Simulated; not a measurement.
# Preparing Rb2LiBiF6 (Fm-3m) as a host crystal, part 2 of 3

Before any defect goes in: Rb2LiBiF6 (Fm-3m) at rest, and how it screens a charge.

Plane-wave PAW DFT, PBEsol; relaxation of the host's cell and atoms; PAW set soft_1 (the session's first sound run).

So far, mean electronic dielectric tensor: step 3 (dielectric tensors of the host) 2.50. The relaxed cell has a = 8.672 Å (conventional setting).

## 4. Primitive cell on a dense mesh

A dense mesh gives the host's converged energy, against which the supercell's sampling is tested.

This step: plane-wave PAW DFT, PBEsol; single point of the host's primitive cell on a dense mesh; PAW set soft_1.

dense/input.yaml reads:

```yaml
crystal:
  lattice:
    - [0.0, 4.3361369359, 4.3361369359]
    - [4.3361369359, 0.0, 4.3361369359]
    - [4.3361369359, 4.3361369359, 0.0]
  atoms:
    - { symbol: Rb, position: [0.25, 0.25, 0.25] }
    - { symbol: Rb, position: [0.75, 0.75, 0.75] }
    - { symbol: Li, position: [0.5, 0.5, 0.5] }
    - { symbol: Bi, position: [0.0, 0.0, 0.0] }
    - { symbol: F, position: [0.2597060073, 0.2597060073, 0.7402939927] }
    - { symbol: F, position: [0.2597060073, 0.7402939927, 0.7402939927] }
    - { symbol: F, position: [0.7402939927, 0.7402939927, 0.2597060073] }
    - { symbol: F, position: [0.2597060073, 0.7402939927, 0.2597060073] }
    - { symbol: F, position: [0.7402939927, 0.2597060073, 0.7402939927] }
    - { symbol: F, position: [0.7402939927, 0.2597060073, 0.2597060073] }
basis:
  ecutwfc: 420
  xc_grid: 2
hamiltonian:
  xc: pbesol
  pseudopotentials: { kind: paw, paw: { folder: soft_1 }, xc_functional: pbe }
kpoints:
  mp_grid: { grid: [6, 6, 6] }
scf:
  occupations: { method: fermi_dirac, width: 0.01 }
  max_iter: 80
```

On the command line:

```bash
dft run input.yaml --threads 4 --pin off --max-ram 15073MiB --backend cpu --events-out ev --progress --plain --runs-dir out
```

Numbers of over 12 decimals in the logs are rounded to 6 here.

Output:

```text
[...]
Crystal: 10 atoms, lattice volume = 163.057 Å³
Basis set: ecut = 420 eV, 3143 PW (Γ), exchange–correlation on 90×90×90 points (8 copies of the dense FFT grid, shifted against one another)
Bands: 49, of which v1, the nominal top of the filled ones, is band 39 counted from 1 (38 counted from 0)
Symmetry: 48 space group operations
[...]
k-points: 16 of 216
[...]
SCF iter   1: F=—  HF=-23701.603739 eV  |F-HF|=—  |Δ(HF+E_count)|=         —  Δρ=1.34e-1  dr2=2.60e1  ethr=3.10e-3  ⟨swp⟩=8.2  Hψ=3773  notcnv=0  defer=1
[...]
SCF iter   8: F=-23693.989364 eV  HF=-23693.989364 eV  |F-HF|=2.62e-8  |Δ(HF+E_count)|=   2.42e-7  Δρ=6.08e-6  dr2=9.77e-8  ethr=2.09e-10  ⟨swp⟩=3.0  Hψ=2044  notcnv=0
SCF 1 converged in 8 iterations: F = -23693.989364 eV  dr2 = 9.77e-8
[...]
SCF converged after 8 iterations
Free energy (F): -23693.989364 eV
[...]
Internal energy: -23693.989364 eV  (E = F + TS)
E sigma→0 (E₀):  -23693.989364 eV
Fermi energy:    6.540272 eV
[...]
```

The job ended after 1.9 s (4 threads of Arm Neoverse V2, shared host; peak memory 0.55 GiB).

## 5. Self-consistent run

This step: plane-wave PAW DFT, PBEsol; single point of the defect-free supercell, a test of its k-points; PAW set soft_1.

System of this step: Rb2LiBiF6 (Fm-3m). The structure is cubic, space group Fm-3m (No. 225). Conventional cell: a = 8.672 Å, b = 8.672 Å, c = 8.672 Å, α = 90.00°, β = 90.00°, γ = 90.00°. Nearest to Rb lie 12 F at 3.07 Å. Nearest to Li lie 6 F at 2.08 Å. Nearest to Bi lie 6 F at 2.25 Å. Nearest to F lie 1 Li at 2.08 Å and 1 Bi at 2.25 Å and 4 Rb at 3.07 Å. Farther neighbours and most contacts between anions are not listed.

pristine.sampling/input.yaml reads:

```yaml
crystal:
  lattice:
    - [8.6722738717, 0.0, 0.0]
    - [0.0, 8.6722738717, 0.0]
    - [0.0, 0.0, 8.6722738717]
  atoms:
    - { symbol: Rb, position: [0.25, 0.25, 0.25] }
    - { symbol: Rb, position: [0.25, 0.75, 0.75] }
    - { symbol: Rb, position: [0.75, 0.25, 0.75] }
    - { symbol: Rb, position: [0.75, 0.75, 0.25] }
    - { symbol: Rb, position: [0.25, 0.25, 0.75] }
    - { symbol: Rb, position: [0.25, 0.75, 0.25] }
    - { symbol: Rb, position: [0.75, 0.25, 0.25] }
    - { symbol: Rb, position: [0.75, 0.75, 0.75] }
    - { symbol: Li, position: [0.0, 0.0, 0.5] }
    - { symbol: Li, position: [0.0, 0.5, 0.0] }
    - { symbol: Li, position: [0.5, 0.0, 0.0] }
    - { symbol: Li, position: [0.5, 0.5, 0.5] }
    - { symbol: Bi, position: [0.0, 0.0, 0.0] }
    - { symbol: Bi, position: [0.0, 0.5, 0.5] }
    - { symbol: Bi, position: [0.5, 0.0, 0.5] }
    - { symbol: Bi, position: [0.5, 0.5, 0.0] }
    - { symbol: F, position: [0.0, 0.0, 0.2597060073] }
    - { symbol: F, position: [0.0, 0.5, 0.7597060073] }
    - { symbol: F, position: [0.5, 0.0, 0.7597060073] }
    - { symbol: F, position: [0.5, 0.5, 0.2597060073] }
    - { symbol: F, position: [0.2402939927, 0.0, 0.5] }
    - { symbol: F, position: [0.2402939927, 0.5, 0.0] }
    - { symbol: F, position: [0.7402939927, 0.0, 0.0] }
    - { symbol: F, position: [0.7402939927, 0.5, 0.5] }
    - { symbol: F, position: [0.0, 0.0, 0.7402939927] }
    - { symbol: F, position: [0.0, 0.5, 0.2402939927] }
    - { symbol: F, position: [0.5, 0.0, 0.2402939927] }
    - { symbol: F, position: [0.5, 0.5, 0.7402939927] }
    - { symbol: F, position: [0.0, 0.2597060073, 0.0] }
    - { symbol: F, position: [0.0, 0.7597060073, 0.5] }
    - { symbol: F, position: [0.5, 0.2597060073, 0.5] }
    - { symbol: F, position: [0.5, 0.7597060073, 0.0] }
    - { symbol: F, position: [0.0, 0.2402939927, 0.5] }
    - { symbol: F, position: [0.0, 0.7402939927, 0.0] }
    - { symbol: F, position: [0.5, 0.2402939927, 0.0] }
    - { symbol: F, position: [0.5, 0.7402939927, 0.5] }
    - { symbol: F, position: [0.2597060073, 0.0, 0.0] }
    - { symbol: F, position: [0.2597060073, 0.5, 0.5] }
    - { symbol: F, position: [0.7597060073, 0.0, 0.5] }
    - { symbol: F, position: [0.7597060073, 0.5, 0.0] }
basis:
  ecutwfc: 420
  xc_grid: 2
hamiltonian:
  xc: pbesol
  pseudopotentials: { kind: paw, paw: { folder: soft_1 }, xc_functional: pbe }
kpoints:
  mp_grid: { grid: [1, 1, 1], shift: [0.25, 0.25, 0.25] }
scf:
  occupations: { method: fermi_dirac, width: 0.01 }
  max_iter: 80
```

Output:

```text
[...]
Crystal: 40 atoms, lattice volume = 652.227 Å³
Basis set: ecut = 420 eV, 12893 PW (Γ), exchange–correlation on 120×120×120 points (8 copies of the dense FFT grid, shifted against one another)
Bands: 196, of which v1, the nominal top of the filled ones, is band 156 counted from 1 (155 counted from 0)
Symmetry: 48 space group operations
k-points: 1
[...]
SCF iter   1: F=—  HF=-94806.418286 eV  |F-HF|=—  |Δ(HF+E_count)|=         —  Δρ=1.34e-1  dr2=1.05e2  ethr=3.10e-3  ⟨swp⟩=6.0  Hψ=840  notcnv=0  defer=16
[...]
SCF iter   8: F=-94775.955140 eV  HF=-94775.955140 eV  |F-HF|=6.54e-8  |Δ(HF+E_count)|=   9.29e-8  Δρ=7.56e-6  dr2=5.26e-7  ethr=2.09e-10  ⟨swp⟩=1.0  Hψ=502  notcnv=0
SCF 1 converged in 8 iterations: F = -94775.955140 eV  dr2 = 5.26e-7
[...]
SCF converged after 8 iterations
Free energy (F): -94775.955140 eV
[...]
Internal energy: -94775.955140 eV  (E = F + TS)
E sigma→0 (E₀):  -94775.955140 eV
Fermi energy:    6.480685 eV
[...]
```

Elapsed: 2.6 s, on 4 threads; peak memory 0.94 GiB; 9.2 s of CPU time.

Numbers from this step:

```
energy over dense mesh : 5.79e-5 eV/atom
```

## 6. Defect free supercell relaxed from its symmetric sites

This cell, the one that will hold the defects, is built from the relaxed host. Its coarser k-points can move the atoms a little, so it is relaxed from the symmetric sites, as the reference for the test of stability.

This step: plane-wave PAW DFT, PBEsol; relaxation of the defect-free supercell from its symmetric sites; PAW set soft_1.

pristine.symmetric/input.yaml, as its differences from pristine.sampling/input.yaml of step 5:

```diff
@@ -57 +57,12 @@
   max_iter: 80
+output:
+  forces: true
+relax:
+  f_tol: 0.01
+  max_steps: 60
+  escape_saddle: false
+checkpoint:
+  write: "../pristine.symmetric.run"
+  compress: false
+  write_wavefunctions: false
+  write_every: 100000
```

Output:

```text
[...]
Crystal: 40 atoms, lattice volume = 652.227 Å³
Basis set: ecut = 420 eV, 12893 PW (Γ), exchange–correlation on 120×120×120 points (8 copies of the dense FFT grid, shifted against one another)
Bands: 196, of which v1, the nominal top of the filled ones, is band 156 counted from 1 (155 counted from 0)
Symmetry: 48 space group operations
k-points: 1
[...]
SCF iter   1: F=—  HF=-94806.418284 eV  |F-HF|=—  |Δ(HF+E_count)|=         —  Δρ=1.34e-1  dr2=1.05e2  ethr=3.10e-3  ⟨swp⟩=6.0  Hψ=840  notcnv=0  defer=16
[...]
SCF iter   8: F=-94775.955140 eV  HF=-94775.955140 eV  |F-HF|=6.16e-8  |Δ(HF+E_count)|=   8.35e-8  Δρ=7.58e-6  dr2=5.30e-7  ethr=8.01e-10  ⟨swp⟩=4.0  Hψ=664  notcnv=0
SCF 1 converged in 8 iterations: F = -94775.955140 eV  dr2 = 5.30e-7
[...]
relax step   1: F+E_penalty+E_count = -94775.95514048 eV  Δ(F+E_penalty+E_count) = +0.000e0 eV  max|allowed force component| = 4.322e-3 eV/Å  Δτ_max = 0.0000 Å  (8 SCF iters, dr2 threshold 2.50e-6 eV, accepted)
[...]
SCF iter   4: F=-94775.955141 eV  HF=-94775.955141 eV  |F-HF|=6.56e-9  |Δ(HF+E_count)|=   3.11e-8  Δρ=2.10e-6  dr2=1.71e-8  ethr=3.21e-11  ⟨swp⟩=3.0  Hψ=512  notcnv=0
SCF 2 converged in 4 iterations: F = -94775.955141 eV  dr2 = 1.71e-8
relax step   2: F+E_penalty+E_count = -94775.95514061 eV  Δ(F+E_penalty+E_count) = -1.346e-7 eV  max|allowed force component| = 4.322e-3 eV/Å  Δτ_max = 0.0000 Å  (4 SCF iters, accepted)
SCF converged after 4 iterations
Free energy (F): -94775.955141 eV
[...]
Internal energy: -94775.955141 eV  (E = F + TS)
E sigma→0 (E₀):  -94775.955141 eV
Fermi energy:    6.480542 eV
[...]
--- Forces (eV/Å), atoms counted from 1 ---
  atom   1  Rb    -0.00006099    -0.00006099    -0.00006099
  atom   2  Rb    -0.00006099    -0.00006099    -0.00006099
  atom   3  Rb    -0.00006099    -0.00006099    -0.00006099
  atom   4  Rb    -0.00006099    -0.00006099    -0.00006099
  atom   5  Rb     0.00006099     0.00006099     0.00006099
  atom   6  Rb     0.00006099     0.00006099     0.00006099
  atom   7  Rb     0.00006099     0.00006099     0.00006099
  atom   8  Rb     0.00006099     0.00006099     0.00006099
  atom   9  Li    -0.00000000     0.00000000    -0.00000000
  atom  10  Li     0.00000000     0.00000000    -0.00000000
  atom  11  Li     0.00000000    -0.00000000     0.00000000
  atom  12  Li     0.00000000     0.00000000     0.00000000
  atom  13  Bi     0.00000000     0.00000000    -0.00000000
  atom  14  Bi     0.00000000     0.00000000    -0.00000000
  atom  15  Bi     0.00000000     0.00000000     0.00000000
  atom  16  Bi     0.00000000     0.00000000    -0.00000000
  atom  17  F      0.00432179     0.00432179     0.00186796
  atom  18  F      0.00432179     0.00432179     0.00186796
  atom  19  F      0.00432179     0.00432179     0.00186796
  atom  20  F      0.00432179     0.00432179     0.00186796
  atom  21  F     -0.00186796    -0.00432179    -0.00432179
  atom  22  F     -0.00186796    -0.00432179    -0.00432179
  atom  23  F     -0.00186796    -0.00432179    -0.00432179
  atom  24  F     -0.00186796    -0.00432179    -0.00432179
  atom  25  F     -0.00432179    -0.00432179    -0.00186796
  atom  26  F     -0.00432179    -0.00432179    -0.00186796
  atom  27  F     -0.00432179    -0.00432179    -0.00186796
  atom  28  F     -0.00432179    -0.00432179    -0.00186796
  atom  29  F      0.00432179     0.00186796     0.00432179
  atom  30  F      0.00432179     0.00186796     0.00432179
  atom  31  F      0.00432179     0.00186796     0.00432179
  atom  32  F      0.00432179     0.00186796     0.00432179
  atom  33  F     -0.00432179    -0.00186796    -0.00432179
  atom  34  F     -0.00432179    -0.00186796    -0.00432179
  atom  35  F     -0.00432179    -0.00186796    -0.00432179
  atom  36  F     -0.00432179    -0.00186796    -0.00432179
  atom  37  F      0.00186796     0.00432179     0.00432179
  atom  38  F      0.00186796     0.00432179     0.00432179
  atom  39  F      0.00186796     0.00432179     0.00432179
  atom  40  F      0.00186796     0.00432179     0.00432179
  max |Σ_I F_I| component: 1.04e-17 eV/Å
--- Relaxed structure (2 steps of the walk, 2 accepted, 0 SCFs on fresh bases) ---
  F+E_penalty+E_count = -94775.95514061 eV   max|allowed force component| = 4.322e-3 eV/Å
  atoms:
    - { symbol: Rb, position: [0.250000, 0.250000, 0.250000] }
    - { symbol: Rb, position: [0.250000, 0.750000, 0.750000] }
    - { symbol: Rb, position: [0.750000, 0.250000, 0.750000] }
    - { symbol: Rb, position: [0.750000, 0.750000, 0.250000] }
    - { symbol: Rb, position: [0.250000, 0.250000, 0.750000] }
    - { symbol: Rb, position: [0.250000, 0.750000, 0.250000] }
    - { symbol: Rb, position: [0.750000, 0.250000, 0.250000] }
    - { symbol: Rb, position: [0.750000, 0.750000, 0.750000] }
    - { symbol: Li, position: [0.0, 0.0, 0.500000] }
    - { symbol: Li, position: [0.0, 0.500000, 0.0] }
    - { symbol: Li, position: [0.500000, 0.0, 0.0] }
    - { symbol: Li, position: [0.500000, 0.500000, 0.500000] }
    - { symbol: Bi, position: [0.0, 0.0, 0.0] }
    - { symbol: Bi, position: [0.0, 0.500000, 0.500000] }
    - { symbol: Bi, position: [0.500000, 0.0, 0.500000] }
    - { symbol: Bi, position: [0.500000, 0.500000, 0.0] }
    - { symbol: F, position: [0.0, 0.0, 0.2597060073] }
    - { symbol: F, position: [0.0, 0.500000, 0.759706] }
    - { symbol: F, position: [0.500000, 0.0, 0.759706] }
    - { symbol: F, position: [0.500000, 0.500000, 0.2597060073] }
    - { symbol: F, position: [0.240294, 0.0, 0.500000] }
    - { symbol: F, position: [0.240294, 0.500000, 0.0] }
    - { symbol: F, position: [0.740294, 0.0, 0.0] }
    - { symbol: F, position: [0.740294, 0.500000, 0.500000] }
    - { symbol: F, position: [0.0, 0.0, 0.740294] }
    - { symbol: F, position: [0.0, 0.500000, 0.240294] }
    - { symbol: F, position: [0.500000, 0.0, 0.240294] }
    - { symbol: F, position: [0.500000, 0.500000, 0.740294] }
    - { symbol: F, position: [0.0, 0.2597060073, 0.0] }
    - { symbol: F, position: [0.0, 0.759706, 0.500000] }
    - { symbol: F, position: [0.500000, 0.2597060073, 0.500000] }
    - { symbol: F, position: [0.500000, 0.759706, 0.0] }
    - { symbol: F, position: [0.0, 0.240294, 0.500000] }
    - { symbol: F, position: [0.0, 0.740294, 0.0] }
    - { symbol: F, position: [0.500000, 0.240294, 0.0] }
    - { symbol: F, position: [0.500000, 0.740294, 0.500000] }
    - { symbol: F, position: [0.2597060073, 0.0, 0.0] }
    - { symbol: F, position: [0.2597060073, 0.500000, 0.500000] }
    - { symbol: F, position: [0.759706, 0.0, 0.500000] }
    - { symbol: F, position: [0.759706, 0.500000, 0.0] }
```

Wall time 4.5 s (4 threads); peak memory 0.96 GiB.

No atom moved by 0.005 Å in the relaxation.

(Part 2 of 3 ends here.)

[Logs are printed without paths, hosts, clocks, repeated set-up lines and the standing remarks that a program may print on its own settings, such as how far it seeks lower states.]

[Hosts, paths, dates, database ids (printed as entryN), source tags and the programs' standing remarks are cut or masked in the printed files.]

[Runs of the host that timed out are not shown.]

[For some hosts the program warned that the k-mesh of the response run may be too coarse for force constants and the static dielectric constant; such warnings are not always shown.]
